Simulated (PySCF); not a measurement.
Gas-phase reaction: Si3O3 + 6 F ⇌ 3 SiOF2

Energies from PySCF, thermal terms from the rigid-rotor harmonic-oscillator model, ideal gas at 1 bar. † marks an energy on the PBE0/def2-TZVP geometry and frequencies; other levels use their own. MP2 freezes the core. 6-31G* has spherical d functions here. Open shells (unrestricted): F (multiplicity 2, electronic degeneracy 6); the rest are closed-shell singlets. Spin-orbit splitting is ignored; it lowers the true energy and changes the entropy of F. Si3O3, SiOF2: computed as isolated molecules; such fragments, hydroxides, amides, oligomers or adducts are transient or little studied in the gas. MP2 isn't extrapolated to the basis-set limit; its ΔH°(298 K) is -2310.8 kJ in def2-SVP and -2557.3 kJ in def2-TZVPP. The harmonic model lacks anharmonicity and excited electronic states, which grow with temperature; levels with a mode under 35 cm⁻¹ are left out. Soft modes under 120 cm⁻¹ make the harmonic entropy rough for Si3O3.

ΔH° and ΔS° at 298 K: HF/6-31G* -1491 kJ, -461 J/K; HF/def2-TZVP† -1587 kJ, -462 J/K; MP2/def2-SVP† -2311 kJ, -462 J/K; PBE/def2-TZVP† -2477 kJ, -462 J/K; PBE0/def2-QZVP† -2339 kJ, -462 J/K.

### Question
With the heat capacities included, give log10 K (1 bar) at 800, 1000, 1200, 1600, 1800 K from HF/6-31G*, HF/def2-TZVP†, MP2/def2-SVP†, PBE/def2-TZVP†, PBE0/def2-QZVP†.

### Answer
```csv
T (K),HF/6-31G*,HF/def2-TZVP†,MP2/def2-SVP†,PBE/def2-TZVP†,PBE0/def2-QZVP†
800,72.5,78.8,126.0,136.9,127.9
1000,52.8,57.8,95.6,104.3,97.1
1200,39.6,43.8,75.3,82.5,76.5
1600,23.1,26.3,49.9,55.3,50.8
1800,17.6,20.4,41.4,46.2,42.2
```
